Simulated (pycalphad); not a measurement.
**Phase fractions of Al-11.85Mg-14.05Cu (wt.%)**

CALPHAD calculation (pycalphad, COST 507 light-alloy database (1999)), 1 atm. The database dates from 1999; later assessments differ in places, in temperatures and in the compounds included. Amounts are mole fractions of atoms. Diffusion is slow at the low end, where real alloys seldom reach equilibrium.

| T (K) | LIQUID | FCC_A1 | SPHASE | TAU |
|---|---|---|---|---|
| 860 | 1.000 | - | - | - |
| 820 | 0.937 | 0.063 | - | - |
| 780 | 0.654 | 0.346 | - | - |
| 740 | - | 0.766 | 0.234 | - |
| 700 | - | 0.717 | 0.224 | 0.058 |
| 660 | - | 0.679 | 0.211 | 0.110 |
| 620 | - | … | … | … |
| 580 | - | 0.632 | 0.186 | 0.183 |
| 540 | - | … | … | … |
| 500 | - | 0.608 | 0.163 | 0.229 |
| 460 | - | 0.602 | 0.154 | 0.245 |
| 420 | - | 0.598 | 0.145 | 0.257 |
| 380 | - | 0.597 | 0.137 | 0.267 |

Problem. Fill in the missing entries.

Solution. 
- 620, FCC_A1: 0.651
- 620, SPHASE: 0.198
- 620, TAU: 0.151
- 540, FCC_A1: 0.618
- 540, SPHASE: 0.174
- 540, TAU: 0.208

Database names, with the compositions (at.%) that they take in these runs: SPHASE: Al 50 Mg 25 Cu 25; TAU: Al 49-52 Mg 39 Cu 8-11. FCC_A1 is fcc.
